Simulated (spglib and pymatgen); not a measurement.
# KNaNdTaO5 in P4/nmm

Space group P4/nmm, origin choice 1 (No. 129); a = b = 5.7922 Å, c = 8.3377 Å, α = β = γ = 90.00°

```json
[
 {"atom": "K", "site": "2a", "symmetry": "-4m2", "x": "0.0000", "y": "0.0000", "z": "0.0000"},
 {"atom": "Na", "site": "2c", "symmetry": "4mm", "x": "0.0000", "y": "0.5000", "z": "0.2407"},
 {"atom": "Nd", "site": "2b", "symmetry": "-4m2", "x": "0.5000", "y": "0.5000", "z": "0.5000"},
 {"atom": "Ta", "site": "2c", "symmetry": "4mm", "x": "0.5000", "y": "0.0000", "z": "0.2573"},
 {"atom": "O", "site": "2c", "symmetry": "4mm", "x": "0.5000", "y": "0.0000", "z": "0.0344"},
 {"atom": "O", "site": "8j", "symmetry": "..m", "x": "0.2700", "y": "0.2300", "z": "0.3285"}
]
```

All K atoms are moved by 0.15 Å along [010], the rest is kept.

### Question
What space group results, and how do the sites split?

### Answer
Orthorhombic, point group mm2 (order 4, from 16), Pearson symbol oP18. Geometry alone; nothing is said of energy. Sites in one of the equivalent settings:

Space group Pmn2₁ (No. 31); a = 5.7922 Å, b = 8.3377 Å, c = 5.7922 Å, α = 90.00°, β = 90.00°, γ = 90.00°

```csv
atom,site,symmetry,x,y,z
K,2a,m..,0.0000,0.0000,0.0259
Na,2a,m..,0.5000,0.2407,0.0000
Nd,2a,m..,0.5000,0.5000,0.5000
Ta,2a,m..,0.0000,0.2573,0.5000
O,2a,m..,0.0000,0.0344,0.5000
O,4b,1,0.2300,0.3285,0.2700
O,4b,1,0.2700,0.6715,0.2300
```

Structure: Materials Project mp-861607, relaxed with DFT. (spglib and pymatgen; tolerance 0.01 Å.)
